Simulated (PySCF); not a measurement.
Gas-phase reaction: CCl + 3 Cl ⇌ CCl4

Energies from PySCF (xtb for GFN2), thermal terms from the rigid-rotor harmonic-oscillator model, ideal gas at 1 bar. 'Table' is the NASA 1993 thermochemical table (part measured, part estimated). After a fit of one offset per element over all species, the range-separated, M06-2X, PBE0/def2-QZVP and CCSD(T)/def2-TZVPP enthalpies, where run, lie to one side of the table for CCl (-67 kJ/mol): a fault of the table's entry, another state or a shared error of the levels is possible; this was not checked at source. † marks an energy on the PBE0/def2-TZVP geometry and frequencies; other levels use their own. MP2 freezes the core. 6-31G* has spherical d functions here. Open shells (unrestricted): CCl (multiplicity 2, electronic degeneracy 4), Cl (multiplicity 2, electronic degeneracy 6); the rest are closed-shell singlets. GFN2 has no spin-polarisation term. Spin-orbit splitting is ignored; it lowers the true energy and changes the entropy of CCl, Cl. For this reaction the table lies outside the span of B3LYP, CCSD(T), M06-2X, MP2, PBE0, r2SCAN, ωB97M-V, ωB97X-V in their largest bases here; which side is off was not settled. MP2 isn't extrapolated to the basis-set limit; its ΔH°(298 K) is -872.4 kJ in def2-SVP and -942.9 kJ in def2-TZVPP. The harmonic model lacks anharmonicity and excited electronic states, which grow with temperature; levels with a mode under 35 cm⁻¹ are left out. The table's entry may be an old estimate for CCl (not checked at source).

```json
[
 {"level": "table", "ΔH°(298 K), kJ": "-961.8", "minus table": "-", "ΔG°(2500 K), kJ": "74.7"},
 {"level": "GFN2-xTB", "ΔH°(298 K), kJ": "-985.4", "minus table": "-23.6", "ΔG°(2500 K), kJ": "29.9"},
 {"level": "HF/6-31G*", "ΔH°(298 K), kJ": "-499.6", "minus table": "462.2", "ΔG°(2500 K), kJ": "564.7"},
 {"level": "HF/def2-TZVP†", "ΔH°(298 K), kJ": "-519.8", "minus table": "442.0", "ΔG°(2500 K), kJ": "526.2"},
 {"level": "MP2/def2-TZVPP†", "ΔH°(298 K), kJ": "-942.9", "minus table": "18.9", "ΔG°(2500 K), kJ": "103.1"},
 {"level": "PBE/def2-TZVP†", "ΔH°(298 K), kJ": "-928.4", "minus table": "33.4", "ΔG°(2500 K), kJ": "117.5"},
 {"level": "ωB97X-V/def2-TZVP†", "ΔH°(298 K), kJ": "-900.0", "minus table": "61.8", "ΔG°(2500 K), kJ": "145.9"}
]
```
